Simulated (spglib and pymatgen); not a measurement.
```
CELL_PARAMETERS angstrom
      4.94103     0.00000     0.00000
      1.94313     4.73334     0.00000
      0.61780     0.78143     8.08861
ATOMIC_POSITIONS crystal
  K  0.00000 0.00000 0.50000
  Mn 0.00000 0.00000 0.00000
  Se 0.61790 0.62990 0.20330
  Se 0.38210 0.37010 0.79670
  O  0.24525 0.77765 0.18650
  O  0.75475 0.22235 0.81350
  O  0.23710 0.23370 0.96400
  O  0.76290 0.76630 0.03600
  O  0.68600 0.69380 0.38520
  O  0.31400 0.30620 0.61480
  O  0.72400 0.28280 0.18850
  O  0.27600 0.71720 0.81150
```

**Question.** Give the reciprocal lattice vectors (with 2π) and the volume of the Brillouin zone.

**Answer.** rows in 1/Å:
```
 1.2716  -0.5220  -0.0467
 0.0000   1.3274  -0.1282
 0.0000   0.0000   0.7768
```

Zone volume 1.311 Å⁻³.

**Question.** Reduce the Γ-centred 5×5×3 Monkhorst–Pack mesh by symmetry and time reversal: how many points are left?

**Answer.** 38 of 75.

Coordinates from mp-555354 of the Materials Project (computed, not measured). Analysis: spglib and pymatgen, 0.01 Å.
